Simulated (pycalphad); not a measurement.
**Phase fractions of Al-98.74W (wt.%)**

Source of the numbers: pycalphad with the COST 507 light-alloy database (1999); pressure 1 atm. No gas phase is included, though pure Al would boil below 3050 K. These are 1990s assessments: newer ones move some temperatures and phases. Phase fractions are per mole of atoms. Diffusion is slow at the low end, where real alloys seldom reach equilibrium.

| T (K) | bcc | liquid | AL4W |
|---|---|---|---|
| 3050 | 0.932 | 0.068 | - |
| 2900 | 0.944 | 0.056 | - |
| 2750 | 0.953 | 0.047 | - |
| 2600 | 0.963 | 0.037 | - |
| 2450 | 0.973 | 0.027 | - |
| 2300 | 0.984 | 0.016 | - |
| 2150 | 0.997 | 0.003 | - |
| 1025 | 1.000 | - | - |
| 875 | 0.977 | - | 0.023 |
| 725 | 0.956 | - | 0.044 |
| 575 | 0.936 | - | 0.064 |

Database names, with the compositions (at.%) that they take in these runs: AL4W: Al 80 W 20.
